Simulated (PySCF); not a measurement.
Isomers of C2H3NO2. Isolated molecules, 0 K electronic values unless said otherwise. One relaxed conformer stands for each flexible species; it need not be the lowest. Strings in code marks are SMILES.

The vertical ionisation energy (Delta-SCF) from two functionals at the same geometries (PBE0-D4/def2-TZVP), both in PySCF: PBE-D3(BJ)/def2-TZVP and PBE0-D4/def2-TZVP. Delta-SCF ions had no search for a lower state. 

```csv
species,PBE0-D4/def2-TZVP (eV)
`NC(O)=C=O`,8.56
"`C(=O)NC=O` (O–C–N–C torsion 0°, C–N–C–O torsion 0°)",9.97
"`O/C=N/C=O` (O–C–N–C torsion 34°, N–C–O–H torsion 2°)",10.14
```

Q: What does PBE-D3(BJ)/def2-TZVP give for each?

A: 
- `NC(O)=C=O`: 8.36
- `C(=O)NC=O` (O–C–N–C torsion 0°, C–N–C–O torsion 0°): 9.49
- `O/C=N/C=O` (O–C–N–C torsion 34°, N–C–O–H torsion 2°): 9.86
Over these rows, drawn at random from the members with no instability flagged (it was tested for open shells, ions and some series alone), PBE minus PBE0-D4: mean -0.32 eV, from -0.48 eV to -0.20 eV.
